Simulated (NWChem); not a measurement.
```csv
,SMILES,formula,geometry optimised at
A,C=C/C=C/Cl,C4H5Cl,B3LYP/6-31G* (spherical d)
B,[CH3][Ga]([CH3])[NH2],C2H8GaN,PBE0/def2-SVP
C,[NH2][Pb][SiH3],"PbSiNH5, singlet",PBE0/def2-SVP
D,C(=C=C)[SiH2]F,C3H5FSi,B3LYP/6-31G* (spherical d)
```

Problem. Rank by lowest singlet excitation energy, lowest first, as NWChem gives it at BHandHLYP/def2-SVP, full TDDFT; def2 core potentials past Kr. Flexible species stand in one conformer each, which need not be the lowest.

Solution. C (2.82 eV), D (5.47 eV), A (5.85 eV), B (6.69 eV)
